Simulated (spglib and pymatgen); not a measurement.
# NaB(SO4)2 in P2/c

Space group P2/c (No. 13); a = 5.5528 Å, b = 7.6875 Å, c = 7.8860 Å, α = γ = 90.00°, β = 108.67°

```csv
atom,site,symmetry,x,y,z
Na,2f,2,0.5000,0.4329,0.2500
B,2e,2,0.0000,0.0419,0.7500
S,4g,1,0.1298,0.2232,0.4962
O,4g,1,0.1268,0.2850,0.0824
O,4g,1,0.1788,0.0609,0.3940
O,4g,1,0.1736,0.1538,0.6877
O,4g,1,0.3349,0.6565,0.0107
```

**Question.** Generate every atomic position in the conventional cell.

**Answer.** 24 atoms, in fractional coordinates:

| atom | x | y | z |
|---|---|---|---|
| Na | 0.5000 | 0.4329 | 0.2500 |
| Na | 0.5000 | 0.5671 | 0.7500 |
| B | 0.0000 | 0.0419 | 0.7500 |
| B | 0.0000 | 0.9581 | 0.2500 |
| S | 0.1298 | 0.2232 | 0.4962 |
| S | 0.1298 | 0.7768 | 0.9962 |
| S | 0.8702 | 0.2232 | 0.0038 |
| S | 0.8702 | 0.7768 | 0.5038 |
| O | 0.1268 | 0.2850 | 0.0824 |
| O | 0.1268 | 0.7150 | 0.5824 |
| O | 0.8732 | 0.2850 | 0.4176 |
| O | 0.8732 | 0.7150 | 0.9176 |
| O | 0.1788 | 0.0609 | 0.3940 |
| O | 0.1788 | 0.9391 | 0.8940 |
| O | 0.8212 | 0.0609 | 0.1060 |
| O | 0.8212 | 0.9391 | 0.6060 |
| O | 0.1736 | 0.1538 | 0.6877 |
| O | 0.1736 | 0.8462 | 0.1877 |
| O | 0.8264 | 0.1538 | 0.8123 |
| O | 0.8264 | 0.8462 | 0.3123 |
| O | 0.3349 | 0.3435 | 0.5107 |
| O | 0.3349 | 0.6565 | 0.0107 |
| O | 0.6651 | 0.3435 | 0.9893 |
| O | 0.6651 | 0.6565 | 0.4893 |

Coordinates from mp-1020658 of the Materials Project (computed, not measured). By spglib and pymatgen, symprec 0.01 Å.
